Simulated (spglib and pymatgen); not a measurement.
Film: Ca4As2O, I4/mmm (No. 139), a = b = 4.5461 Å, c = 15.4064 Å, α = β = γ = 90.00°.

Substrate: Cu, Fm-3m (No. 225), a = b = c = 3.5774 Å, α = β = γ = 90.00°; face (001).

Question: How well do low-index faces of Ca4As2O match Cu (001)? Give a small common cell within about 3 % in length and 1 % in angle.

Answer: One answer among several that fit: lattice matching after Zur and McGill, cells up to 250 Å², about 3 % in length and 1 % in angle, strain as put on the film; geometry alone, chemistry at the interface ignored.

```
film face  film meshes  substrate meshes  area (Å²)  side 1 (Å)  side 2 (Å)  angle (°)  strain 1 (%)  strain 2 (%)
---------  -----------  ----------------  ---------  ----------  ----------  ---------  ------------  ------------
(001)                4                13       83.2        9.12        9.12       90.0          +0.3          +0.3
(100)                3                33      211.2       13.62       16.20       73.1          -0.1          +0.8
(110)                4                30      192.0       12.65       15.18       90.0          -1.6          -1.5
(101)                5                28      179.2       10.43       17.71       76.0          -1.0          -0.7
```

Cu: Coordinates from mp-30 of the Materials Project (computed, not measured).

The structure is the DFT-relaxed one (GGA, GGA+U or r2SCAN) of Materials Project entry mp-8789. Worked out with spglib and pymatgen to 0.01 Å.
